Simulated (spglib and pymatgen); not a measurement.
## KEuNb₂O₆: one structure

```yaml
crystal:
  lattice:
    - [0.00000, 4.04359, 4.04359]
    - [4.04359, 0.00000, 4.04359]
    - [4.04359, 4.04359, 0.00000]
  atoms:
    - { symbol: K, position: [0.00000, 0.00000, 0.00000] }
    - { symbol: Eu, position: [0.50000, 0.50000, 0.50000] }
    - { symbol: Nb, position: [0.25000, 0.25000, 0.25000] }
    - { symbol: Nb, position: [0.75000, 0.75000, 0.75000] }
    - { symbol: O, position: [0.50000, 0.50000, 0.00000] }
    - { symbol: O, position: [0.00000, 0.00000, 0.50000] }
    - { symbol: O, position: [0.00000, 0.50000, 0.50000] }
    - { symbol: O, position: [0.50000, 0.00000, 0.00000] }
    - { symbol: O, position: [0.50000, 0.00000, 0.50000] }
    - { symbol: O, position: [0.00000, 0.50000, 0.00000] }
```

Question: Give the reciprocal lattice vectors (with 2π) and the volume of the Brillouin zone.

Answer: rows in 1/Å:
```
-0.7769   0.7769   0.7769
 0.7769  -0.7769   0.7769
 0.7769   0.7769  -0.7769
```

Zone volume 1.876 Å⁻³.

Question: Reduce the Γ-centred 5×5×5 Monkhorst–Pack mesh by symmetry and time reversal: how many points are left?

Answer: 10 of 125.

Question: Which high-symmetry points and path would a band plot use?

Answer: One answer among several that fit: the path of Hinuma et al. (seekpath, lattice type cF2): Γ–X, X–U, K–Γ, Γ–L, L–W, W–X.

```
point      k1      k2      k3
-----  ------  ------  ------
Γ      0.0000  0.0000  0.0000
X      0.5000  0.0000  0.5000
U      0.6250  0.2500  0.6250
K      0.3750  0.3750  0.7500
L      0.5000  0.5000  0.5000
W      0.5000  0.2500  0.7500
```

Structure: Materials Project mp-1523183, relaxed with DFT. Analysis: spglib and pymatgen, 0.01 Å.
